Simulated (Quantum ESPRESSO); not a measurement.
## Electric field gradients in NaPH6 (changed cell)

```xyz
8
Lattice="0.0000 3.7345 3.6788 3.7345 0.0000 3.6788 3.7345 3.7345 0.0000" Properties=species:S:1:pos:R:3 pbc="T T T"
Na     3.7345     3.7345     3.6788
H      3.7345     5.9770     3.6788
H      3.7345     1.4921     3.6788
H      1.4921     3.7345     3.6788
H      5.9770     3.7345     3.6788
H      3.7345     3.7345     5.8681
H      3.7345     3.7345     1.4895
P      0.0000     0.0000     0.0000
```
The cell was made here from a computed Materials Project entry: strained by -1 % along the cube axis and by +0.5 % across it, atoms relaxed (PBE without dispersion, pw.x of a modified build of Quantum ESPRESSO, symmetry kept). The parent is NaPH6 in Fm-3m; whether this form has been observed was not checked. Stability against distortions was not tested.

Convention: |Vzz| is the largest principal value, η_Q = (Vxx − Vyy)/Vzz, |C_Q| = |eQVzz/h|. Cores are frozen. Against all-electron runs on small test molecules, this scheme's |Vzz| missed by −3 to +1 % on H.

Quadrupole moments taken as inputs (sizes, barn, from the tables of PySCF and pymatgen): ²³Na 0.104, ²H 0.00286.

Task: What do the calculations give at each independent site (field gradients by a PBE PAW density (pw.x of Quantum ESPRESSO, JTH datasets) with the all-electron reconstruction of Petrilli and co-workers, 30 Ha, k-mesh 5×5×5 through Γ)?

Result: 
| site | site symmetry | Vzz (10²¹ V/m²) | η_Q | ∣C_Q∣ (MHz) |
|---|---|---|---|---|
| Na (atom 1) | 4/mmm | under 0.2 | – | under 0.49 (²³Na) |
| H1 (atoms 2, 3, 4, 5) | m2m | 1.37 | 0.00 | 0.095 (²H) |
| H2 (atoms 6, 7) | 4mm | 1.41 | 0.00 | 0.098 (²H) |
| P (atom 8) | 4/mmm | under 0.2 | – | – |
